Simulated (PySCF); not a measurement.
GeHF2Br, SMILES [F][GeH]([F])[Br]. Heavy atoms are numbered as in [GeH:1]([F:2])([F:3])[Br:4]. Hydrogens are named by the atom that carries them.

The structure is a stationary point at B3LYP-D3(BJ)/def2-SVP. This is a generated structure with no PubChem entry under its InChIKey; it may be hypothetical.

The numbers are results of PySCF with PBE/def2-TZVPD, not measurements.

Mulliken values depend strongly on the basis, most of all with diffuse functions as here. Atomic charges (e), one atom of each kind:

| atom | Mulliken | IAO |
|---|---|---|
| Ge1 (GeH) | 0.81 | [?] |
| F2 | -0.30 | [?] |
| Br4 | -0.29 | [?] |
| H on Ge1 | 0.08 | [?] |

Question: What belongs in the gaps? (An estimate is asked for; the answer gives what the named calculation found.)

Answer: 
- Ge1 (GeH), IAO: 1.23
- F2, IAO: -0.48
- Br4, IAO: -0.19
- H on Ge1, IAO: -0.07
